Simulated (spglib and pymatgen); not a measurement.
Film: DyMg2, P6₃/mmc (No. 194), a = b = 6.0230 Å, c = 9.7948 Å, α = β = 90.00°, γ = 120.00°.

Substrate: GaAs, F-43m (No. 216), a = b = c = 5.7502 Å, α = β = γ = 90.00°; face (111).

Q: How well do low-index faces of DyMg2 match GaAs (111)? Give a small common cell within about 3 % in length and 1 % in angle.

A: This is not unique; one that fits is lattice matching after Zur and McGill, cells up to 250 Å², about 3 % in length and 1 % in angle, strain as put on the film; geometry alone, chemistry at the interface ignored.

```csv
film face,film meshes,substrate meshes,area (Å²),side 1 (Å),side 2 (Å),angle (°),strain 1 (%),strain 2 (%)
(001),4,9,128.9,12.20,12.20,60.0,+1.3,+1.3
(100),none,–,–,–,–,–,–,–
(110),none,–,–,–,–,–,–,–
(101),none,–,–,–,–,–,–,–
```

GaAs: Structure: Materials Project mp-2534, relaxed with DFT.

Structure: Materials Project mp-30602, relaxed with DFT. Worked out with spglib and pymatgen to 0.01 Å.
